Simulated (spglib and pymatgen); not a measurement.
K4SnSe4 structure problem

Space group Pnma (No. 62); a = 14.774 Å, b = 10.302 Å, c = 8.359 Å, α = β = γ = 90.00°

```json
[
 {"atom": "K", "site": "4a", "symmetry": "-1", "x": "0.0000", "y": "0.0000", "z": "0.0000"},
 {"atom": "K", "site": "4c", "symmetry": ".m.", "x": "0.4232", "y": "0.2500", "z": "0.0134"},
 {"atom": "K", "site": "8d", "symmetry": "1", "x": "0.2279", "y": "0.0492", "z": "0.6573"},
 {"atom": "Sn", "site": "4c", "symmetry": ".m.", "x": "0.1661", "y": "0.2500", "z": "0.2610"},
 {"atom": "Se", "site": "4c", "symmetry": ".m.", "x": "0.1740", "y": "0.2500", "z": "0.9567"},
 {"atom": "Se", "site": "8d", "symmetry": "1", "x": "0.0849", "y": "0.0494", "z": "0.3555"},
 {"atom": "Se", "site": "4c", "symmetry": ".m.", "x": "0.3262", "y": "0.2500", "z": "0.3785"}
]
```

Primitive lattice vectors (Å):
```
14.7740   0.0000   0.0000
 0.0000  10.3018   0.0000
 0.0000   0.0000   8.3588
```

Task: Compute the reciprocal basis b1, b2, b3 (a_i·b_j = 2π δ_ij).

Result: rows in 1/Å:
```
0.4253  0.0000  0.0000
0.0000  0.6099  0.0000
0.0000  0.0000  0.7517
```

Zone volume 0.1950 Å⁻³.

Task: Reduce the Γ-centred 3×5×6 Monkhorst–Pack mesh by symmetry and time reversal: how many points are left?

Result: 24 of 90.

Structure: Materials Project mp-18132, relaxed with DFT. Analysis: spglib and pymatgen, 0.01 Å.
